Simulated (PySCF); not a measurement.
Gas-phase reaction: Sb(CH3)3 + 3 C2H2 (acetylene) ⇌ SbH3 + 3 C3H4 (propyne)

Energies from PySCF (xtb for GFN2), thermal terms from the rigid-rotor harmonic-oscillator model, ideal gas at 1 bar. † marks an energy on the PBE0/def2-TZVP geometry and frequencies; other levels use their own. All species are closed-shell singlets. B3LYP is the form with VWN-RPA correlation. Sb: scalar-relativistic def2 core potential, no spin-orbit coupling. The harmonic model lacks anharmonicity and excited electronic states, which grow with temperature; levels with a mode under 35 cm⁻¹ are left out. Soft modes under 120 cm⁻¹ make the harmonic entropy rough for Sb(CH3)3.

```csv
level,"ΔE electronic, kJ","ΔH°(298 K), kJ","ΔS°(298 K), J/K","ΔG°(1000 K), kJ"
B3LYP/def2-TZVP†,-43,-55,14,-56
BLYP/def2-TZVP†,-39,-51,14,-53
GFN2-xTB,-109,-128,11,-128
r2SCAN/def2-TZVP†,-34,-46,14,-48
ωB97M-V/def2-TZVP†,-22,-34,14,-35
ωB97X-V/def2-TZVP†,-29,-41,14,-42
```
ΔH° is lowest at GFN2-xTB and highest at ωB97M-V/def2-TZVP†. No reference value is set beside these.
